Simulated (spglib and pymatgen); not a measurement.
Y5(Co2Ge5)2: a form to analyse

An unreduced description of a crystal follows.

```cif
data_Co8Ge20Y10
_chemical_formula_sum 'Co8 Ge20 Y10'
_space_group_name_H-M_alt 'P 1'
_space_group_IT_number 1
_cell_length_a 18.09862
_cell_length_b 12.79766
_cell_length_c 18.57953
_cell_angle_alpha 46.464
_cell_angle_beta 13.064
_cell_angle_gamma 45.000
loop_
_space_group_symop_operation_xyz
  'x, y, z'
loop_
_atom_site_label
_atom_site_type_symbol
_atom_site_fract_x
_atom_site_fract_y
_atom_site_fract_z
_atom_site_occupancy
Co1 Co 0.85238 0.85051 0.18534 1
Co2 Co 0.80138 0.41199 0.18534 1
Co3 Co 0.35238 0.36099 0.18534 1
Co4 Co 0.30138 0.90151 0.18534 1
Co5 Co 0.07164 0.36099 0.18534 1
Co6 Co 0.08212 0.85051 0.18534 1
Co7 Co 0.57164 0.41199 0.18534 1
Co8 Co 0.58212 0.90151 0.18534 1
Ge1 Ge 0.25827 0.13125 0.18534 1
Ge2 Ge 0.12902 0.98393 0.18534 1
Ge3 Ge 0.67206 0.98393 0.18534 1
Ge4 Ge 0.39549 0.13125 0.18534 1
Ge5 Ge 0.83060 0.46050 0.68534 1
Ge6 Ge 0.75827 0.26847 0.18534 1
Ge7 Ge 0.52474 0.27857 0.18534 1
Ge8 Ge 0.98170 0.27857 0.18534 1
Ge9 Ge 0.49391 0.46050 0.68534 1
Ge10 Ge 0.02474 0.58821 0.18534 1
Ge11 Ge 0.32316 0.46794 0.68534 1
Ge12 Ge 0.62902 0.67429 0.18534 1
Ge13 Ge 0.89549 0.99403 0.18534 1
Ge14 Ge 0.33060 0.79456 0.68534 1
Ge15 Ge 0.99391 0.46794 0.68534 1
Ge16 Ge 0.17206 0.58821 0.18534 1
Ge17 Ge 0.48170 0.67429 0.18534 1
Ge18 Ge 0.15985 0.80200 0.68534 1
Ge19 Ge 0.65985 0.79456 0.68534 1
Ge20 Ge 0.82316 0.80200 0.68534 1
Y1 Y 0.32688 0.63125 0.18534 1
Y2 Y 0.14954 0.48593 0.68534 1
Y3 Y 0.71498 0.35505 0.68534 1
Y4 Y 0.00422 0.13125 0.68534 1
Y5 Y 0.82688 0.63125 0.18534 1
Y6 Y 0.43878 0.13125 0.68534 1
Y7 Y 0.21498 0.13125 0.68534 1
Y8 Y 0.50422 0.77657 0.68534 1
Y9 Y 0.93878 0.90745 0.68534 1
Y10 Y 0.64954 0.13125 0.68534 1
```

Question: Find the space group, the conventional cell and the occupied Wyckoff positions.

Answer: Tetragonal, point group 4/mmm, Pearson symbol tP38; the primitive cell holds 38 atoms. Sites, in one of the equivalent choices of origin:

Space group P4/mbm (No. 127); a = b = 12.798 Å, c = 4.200 Å, α = β = γ = 90.00°

```csv
atom,site,symmetry,x,y,z
Y,4h,m.2m,0.1119,0.3881,0.5000
Y,4h,m.2m,0.3227,0.1773,0.5000
Y,2a,4/m..,0.0000,0.0000,0.0000
Co,8i,m..,0.2448,0.0255,0.0000
Ge,4g,m.2m,0.4314,0.0686,0.0000
Ge,8i,m..,0.1548,0.1979,0.0000
Ge,8j,m..,0.1670,0.0037,0.5000
```

Structure: Materials Project mp-1207788, relaxed with DFT. By spglib and pymatgen, symprec 0.01 Å.
